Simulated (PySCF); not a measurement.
Gas-phase reaction: B2H6 ⇌ 2 BH + 2 H2

Computed with PySCF and rigid-rotor harmonic-oscillator thermochemistry at 1 bar. † marks an energy on the PBE0/def2-TZVP geometry and frequencies. CCSD(T) freezes the core. All species are closed-shell singlets. B3LYP is the form with VWN-RPA correlation. CCSD(T) isn't extrapolated to the basis-set limit; its ΔH°(298 K) is 833.4 kJ in def2-SVP and 826.8 kJ in def2-TZVPP. The harmonic model lacks anharmonicity and excited electronic states, which grow with temperature; levels with a mode under 35 cm⁻¹ are left out.

ΔH° and ΔS° at 298 K: B3LYP/def2-TZVP† 864 kJ, 372 J/K; BLYP/def2-TZVP† 838 kJ, 372 J/K; CCSD(T)/def2-TZVPP† 827 kJ, 372 J/K; M06-2X/def2-TZVP† 875 kJ, 372 J/K.

### Question
With the heat capacities included, give log10 K (1 bar) at 500, 600, 800, 1400, 2500 K from B3LYP/def2-TZVP†, BLYP/def2-TZVP†, CCSD(T)/def2-TZVPP†, M06-2X/def2-TZVP†.

### Answer
```tsv
T (K)	B3LYP/def2-TZVP†	BLYP/def2-TZVP†	CCSD(T)/def2-TZVPP†	M06-2X/def2-TZVP†
500	-70.5	-67.8	-66.6	-71.7
600	-55.3	-53.1	-52.1	-56.3
800	-36.2	-34.5	-33.8	-37.0
1400	-11.7	-10.8	-10.3	-12.1
2500	2.4	2.9	3.2	2.1
```
